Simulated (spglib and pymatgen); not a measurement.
```
CELL_PARAMETERS angstrom
      5.49012     0.00000     0.00000
      0.00000     5.31313     0.00000
     -2.77736     0.00000     4.85607
ATOMIC_POSITIONS crystal
  V  0.99240 0.27190 0.93784
  V  0.99240 0.72810 0.43784
  O  0.92779 0.54228 0.17723
  O  0.92779 0.45772 0.67723
  F  0.07704 0.02427 0.33755
  F  0.07704 0.97573 0.83755
  F  0.34740 0.33538 0.18196
  F  0.34740 0.66462 0.68196
  F  0.65536 0.83070 0.36543
  F  0.65536 0.16930 0.86543
```

Q: Convert this structure to an XYZ file.

A: 
```xyz
10
Lattice="5.4901 0.0000 0.0000 0.0000 5.3131 0.0000 -2.7774 0.0000 4.8561" Properties=species:S:1:pos:R:3 pbc="T T T"
V      2.8437     1.4446     4.5542
V      4.2324     3.8685     2.1262
O      4.6014     2.8812     0.8606
O      3.2128     2.4319     3.2887
F     -0.5145     0.1289     1.6392
F     -1.9032     5.1842     4.0672
F      1.4019     1.7819     0.8836
F      0.0132     3.5312     3.3116
F      2.5831     4.4136     1.7746
F      1.1944     0.8995     4.2026
```

The structure is the DFT-relaxed one (GGA, GGA+U or r2SCAN) of Materials Project entry mp-754919. (spglib and pymatgen; tolerance 0.01 Å.)
